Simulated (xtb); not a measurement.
xtb input (GFN2-xTB):

```bash
xtb mol.xyz --gfn 2 --sp --chrg 1 --uhf 0
```
mol.xyz:
```
3

N      0.00000000     0.00000000     0.00000000
O      0.00000000     0.00000000     1.11537460
O     -0.00000000    -0.00000000    -1.11537460
```

Output:

```
           -------------------------------------------------
          |                Calculation Setup                |
           -------------------------------------------------

           -------------------------------------------------
          |                 G F N 2 - x T B                 |
           -------------------------------------------------

        Reference                      10.1021/acs.jctc.8b01176
      * Hamiltonian:
        H0-scaling (s, p, d)           1.850000    2.230000    2.230000
        zeta-weighting                 0.500000
      * Dispersion:
        s8                             2.700000
        a1                             0.520000
        a2                             5.000000
        s9                             5.000000
      * Repulsion:
        kExp                           1.500000    1.000000
        rExp                           1.000000
      * Coulomb:
        alpha                          2.000000
        third order                    shell-resolved
        anisotropic                    true
        a3                             3.000000
        a5                             4.000000
        cn-shift                       1.200000
        cn-exp                         4.000000
        max-rad                        5.000000

          ...................................................
          :                      SETUP                      :
          :.................................................:
          :  # basis functions                  12          :
          :  # atomic orbitals                  12          :
          :  # shells                            6          :
          :  # electrons                        16          :
          :  max. iterations                   250          :
          :  Hamiltonian                  GFN2-xTB          :
          :  restarted?                      false          :
          :  GBSA solvation                  false          :
          :  PC potential                    false          :
          :  electronic temp.          300.0000000     K    :
          :  accuracy                    1.0000000          :
          :  -> integral cutoff          0.2500000E+02      :
          :  -> integral neglect         0.1000000E-07      :
          :  -> SCF convergence          0.1000000E-05 Eh   :
          :  -> wf. convergence          0.1000000E-03 e    :
          :  Broyden damping             0.4000000          :
          :  net charge                          1          :
          :  unpaired electrons                  0          :
          ...................................................

 iter      E             dE          RMSdq      gap      omega  full diag
   1    -10.3794916 -0.103795E+02  0.113E+01    9.07       0.0  T
   2    -10.4987045 -0.119213E+00  0.318E+00    7.16       1.0  T
   3    -10.5001948 -0.149029E-02  0.163E+00    6.89       1.0  T
   4    -10.5002507 -0.559401E-04  0.135E-01    6.82       1.0  T
   5    -10.5002550 -0.422304E-05  0.689E-02    6.81       1.0  T
   6    -10.5002559 -0.966278E-06  0.368E-03    6.82      15.7  T
   7    -10.5002559 -0.745146E-10  0.175E-03    6.81      33.0  T
   8    -10.5002559 -0.161743E-08  0.494E-05    6.81    1168.4  T
   9    -10.5002559 -0.468958E-12  0.137E-05    6.81    4225.5  T

   *** convergence criteria satisfied after 9 iterations ***

         #    Occupation            Energy/Eh            Energy/eV
      -------------------------------------------------------------
         1        2.0000           -1.1954844             -32.5308
         2        2.0000           -1.1681886             -31.7880
         3        2.0000           -1.0634921             -28.9391
         4        2.0000           -1.0634921             -28.9391
         5        2.0000           -1.0023368             -27.2750
         6        2.0000           -0.9547038             -25.9788
         7        2.0000           -0.8807833             -23.9673
         8        2.0000           -0.8807833             -23.9673 (HOMO)
         9                         -0.6303446             -17.1526 (LUMO)
        10                         -0.6303446             -17.1526
        11                         -0.1859591              -5.0602
        12                          0.7757369              21.1089
      -------------------------------------------------------------
                  HL-Gap            0.2504387 Eh            6.8148 eV
             Fermi-level           -0.7555640 Eh          -20.5599 eV

 SCC (total)                   0 d,  0 h,  0 min,  0.001 sec
 SCC setup                      ...        0 min,  0.000 sec (  4.901%)
 Dispersion                     ...        0 min,  0.000 sec (  1.889%)
 classical contributions        ...        0 min,  0.000 sec (  0.877%)
 integral evaluation            ...        0 min,  0.000 sec ( 11.944%)
 iterations                     ...        0 min,  0.001 sec ( 58.386%)
 molecular gradient             ...        0 min,  0.000 sec ( 16.496%)
 printout                       ...        0 min,  0.000 sec (  4.720%)

         :::::::::::::::::::::::::::::::::::::::::::::::::::::
         ::                     SUMMARY                     ::
         :::::::::::::::::::::::::::::::::::::::::::::::::::::
         :: total energy             -10.416687519618 Eh    ::
         :: gradient norm              0.082208009523 Eh/a0 ::
         :: HOMO-LUMO gap              6.814783919463 eV    ::
         ::.................................................::
         :: SCC energy               -10.500255937489 Eh    ::
         :: -> isotropic ES            0.210818329674 Eh    ::
         :: -> anisotropic ES         -0.002714856718 Eh    ::
         :: -> anisotropic XC          0.007227190838 Eh    ::
         :: -> dispersion             -0.000489480219 Eh    ::
         :: repulsion energy           0.083568417871 Eh    ::
         :: add. restraining           0.000000000000 Eh    ::
         :: total charge               1.000000000000 e     ::
         :::::::::::::::::::::::::::::::::::::::::::::::::::::

           -------------------------------------------------
          |                Property Printout                |
           -------------------------------------------------

    * Orbital Energies and Occupations

         #    Occupation            Energy/Eh            Energy/eV
      -------------------------------------------------------------
         1        2.0000           -1.1954844             -32.5308
         2        2.0000           -1.1681886             -31.7880
         3        2.0000           -1.0634921             -28.9391
         4        2.0000           -1.0634921             -28.9391
         5        2.0000           -1.0023368             -27.2750
         6        2.0000           -0.9547038             -25.9788
         7        2.0000           -0.8807833             -23.9673
         8        2.0000           -0.8807833             -23.9673 (HOMO)
         9                         -0.6303446             -17.1526 (LUMO)
        10                         -0.6303446             -17.1526
        11                         -0.1859591              -5.0602
        12                          0.7757369              21.1089
      -------------------------------------------------------------
                  HL-Gap            0.2504387 Eh            6.8148 eV
             Fermi-level           -0.7555640 Eh          -20.5599 eV

     #   Z          covCN         q      C6AA      α(0)
     1   7 N        1.846     0.829    11.174     4.954
     2   8 O        0.923     0.085    14.001     5.018
     3   8 O        0.923     0.085    14.001     5.018

 Mol. C6AA /au·bohr⁶  :        117.011901
Note: The following floating-point exceptions are signalling: IEEE_DENORMAL
normal termination of xtb
 Mol. C8AA /au·bohr⁸  :       2428.182099
 Mol. α(0) /au        :         14.989984

Wiberg/Mayer (AO) data.
largest (>0.10) Wiberg bond orders for each atom

 ---------------------------------------------------------------------------
     #   Z sym  total        # sym  WBO       # sym  WBO       # sym  WBO
 ---------------------------------------------------------------------------
     1   7 N    3.972 --     3 O    1.986     2 O    1.986
     2   8 O    2.625 --     1 N    1.986     3 O    0.639
     3   8 O    2.625 --     1 N    1.986     2 O    0.639
 ---------------------------------------------------------------------------

Topologies differ in total number of bonds
Writing topology from bond orders to xtbtopo.mol

molecular dipole:
                 x           y           z       tot (Debye)
 q only:        0.000       0.000      -0.000
   full:       -0.000       0.000      -0.000       0.000
molecular quadrupole (traceless):
                xx          xy          yy          xz          yz          zz
 q only:       -0.379       0.000      -0.379       0.000       0.000       0.759
  q+dip:        0.113       0.000       0.113       0.000      -0.000      -0.227
   full:        0.639      -0.000       0.639       0.000      -0.000      -1.278

           -------------------------------------------------
          | TOTAL ENERGY              -10.416687519618 Eh   |
          | GRADIENT NORM               0.082208009523 Eh/α |
          | HOMO-LUMO GAP               6.814783919463 eV   |
           -------------------------------------------------

------------------------------------------------------------------------
------------------------------------------------------------------------
 total:
 SCF:
```

It need not be the lowest isomer of its formula.
